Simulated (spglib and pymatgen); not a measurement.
Film: Nd9Ga4, I4/m (No. 87), a = b = 12.0886 Å, c = 5.1709 Å, α = β = γ = 90.00°.

Substrate: Pt, Fm-3m (No. 225), a = b = c = 3.9432 Å, α = β = γ = 90.00°; face (111).

**Question.** Find a small coincidence cell for low-index faces of Nd9Ga4 on Pt (111), and its misfit.

**Answer.** One answer among several that fit: lattice matching after Zur and McGill, cells up to 250 Å², about 3 % in length and 1 % in angle, strain as put on the film; geometry alone, chemistry at the interface ignored.

```
film face  film meshes  substrate meshes  area (Å²)  side 1 (Å)  side 2 (Å)  angle (°)  strain 1 (%)  strain 2 (%)
---------  -----------  ----------------  ---------  ----------  ----------  ---------  ------------  ------------
(001)             none                 –          –           –           –          –             –             –
(100)             none                 –          –           –           –          –             –             –
(110)                4                26      175.0       10.05       17.41       90.0          -2.8          +1.9
(101)             none                 –          –           –           –          –             –             –
```

Pt: Coordinates from mp-126 of the Materials Project (computed, not measured).

The structure is the DFT-relaxed one (GGA, GGA+U or r2SCAN) of Materials Project entry mp-1209933. Worked out with spglib and pymatgen to 0.01 Å.
